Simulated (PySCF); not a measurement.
Gas-phase reaction: 4 SiH4 + C4H8 (isobutene) ⇌ 4 H2CSiH2 + 4 H2

Computed with PySCF and rigid-rotor harmonic-oscillator thermochemistry at 1 bar. † marks an energy on the PBE0/def2-TZVP geometry and frequencies. MP2 and CCSD(T) freeze the core. All species are closed-shell singlets. H2CSiH2: computed as isolated molecules; such fragments, hydroxides, amides, oligomers or adducts are transient or little studied in the gas. MP2 isn't extrapolated to the basis-set limit. CCSD(T) isn't extrapolated to the basis-set limit.

```json
[
 {"level": "CCSD(T)/def2-SVP†", "ΔH°(298 K), kJ": "730"},
 {"level": "MP2/def2-SVP†", "ΔH°(298 K), kJ": "740"},
 {"level": "PBE0/def2-SVP†", "ΔH°(298 K), kJ": "763"},
 {"level": "r2SCAN/def2-TZVP†", "ΔH°(298 K), kJ": "[?]"},
 {"level": "ωB97M-V/def2-TZVP†", "ΔH°(298 K), kJ": "[?]"}
]
```

Fill in the missing entries.


- r2SCAN/def2-TZVP†, ΔH°(298 K), kJ: 669
- ωB97M-V/def2-TZVP†, ΔH°(298 K), kJ: 694
